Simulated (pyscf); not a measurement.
**Four-centre exchange: H₃Si–S–GeH₃ + HBr → H₃Si–SH + H₃Ge–Br**

Gas phase, singlet surface, charge 0. Bonds broken: S2–Ge3, Br10–H11. Bonds formed: S2–H11, Ge3–Br10. PySCF, gas phase, ωB97X-D3(BJ)/def2-SVP geometries.

Transition state (Å):

```xyz
11

Si    -2.7107     0.3703    -0.3363
S     -1.3766    -1.0512     0.6652
Ge     0.6743    -0.1646    -0.4020
H     -2.7220    -0.0756    -1.7520
H     -4.0473     0.2200     0.2896
H     -2.1388     1.7231    -0.1589
H      1.9869    -0.5739     0.2558
H      0.4054    -1.2599    -1.4846
H      0.5007     1.1495    -1.1627
Br     0.3714     1.4303     1.8011
H     -1.1102    -0.2096     1.7290
```

One imaginary mode, 204i cm⁻¹; descent along it reached the two sides named, in the forms told below.

```json
[
 {"bond": "S2–Ge3", "change": "breaks", "reactant side (Å)": "2.238", "saddle": "2.476", "product side": "4.2"},
 {"bond": "Br10–H11", "change": "breaks", "reactant side (Å)": "1.434", "saddle": "2.211", "product side": "2.8"},
 {"bond": "S2–H11", "change": "forms", "reactant side (Å)": "2.376", "saddle": "1.382", "product side": "1.348"},
 {"bond": "Ge3–Br10", "change": "forms", "reactant side (Å)": "3.9", "saddle": "2.7", "product side": "2.316"}
]
```

Electronic energies relative to the separated reactants (kJ/mol):

```json
[
 {"level": "ωB97X-D3(BJ)/def2-TZVP", "barrier": "84.4", "reaction energy": "-28.4", "reverse barrier": "112.9"},
 {"level": "PBE/def2-TZVP", "barrier": "80.8", "reaction energy": "-30.2", "reverse barrier": "110.9"},
 {"level": "r²SCAN/def2-TZVP", "barrier": "85.3", "reaction energy": "-30.1", "reverse barrier": "115.3"},
 {"level": "B3LYP-D3(BJ)/def2-TZVP", "barrier": "81.1", "reaction energy": "-30.1", "reverse barrier": "111.3"},
 {"level": "PBE0-D3(BJ)/def2-TZVP", "barrier": "80.1", "reaction energy": "-28.2", "reverse barrier": "108.3"},
 {"level": "M06-2X/def2-TZVP", "barrier": "83.5", "reaction energy": "-35.4", "reverse barrier": "118.9"},
 {"level": "ωB97M-D3(BJ)/def2-TZVP", "barrier": "96.4", "reaction energy": "-30.5", "reverse barrier": "126.9"},
 {"level": "HF/def2-TZVP", "barrier": "146.5", "reaction energy": "-46.7", "reverse barrier": "193.2"}
]
```

With ωB97M-D3(BJ)/def2-TZVP energies and thermal terms (ideal gas, 1 atm, RRHO with modes under 100 cm⁻¹ raised to 100, one conformer, R ln 2 for chiral ones without a mode under 150 cm⁻¹), in kJ/mol:

```csv
T (K),ΔH‡,ΔG‡,ΔH,ΔG
298,98.7,143.8,-29.3,-31.4
600,98.6,189.7,-31.4,-32.6
900,99.5,235.0,-33.0,-32.9
1200,100.7,280.0,-34.5,-32.6
```

On the reactant side the descent ends in a complex, 20.9 kJ/mol under the separated species and 105.3 kJ/mol under the saddle at ωB97X-D3(BJ)/def2-TZVP. On the product side the descent ends in a complex, 19.8 kJ/mol under the separated species and 132.6 kJ/mol under the saddle at ωB97X-D3(BJ)/def2-TZVP. This is the saddle that the search found; another between the same sides may lie lower. Elements up to Kr have no core potential and no relativistic terms here.
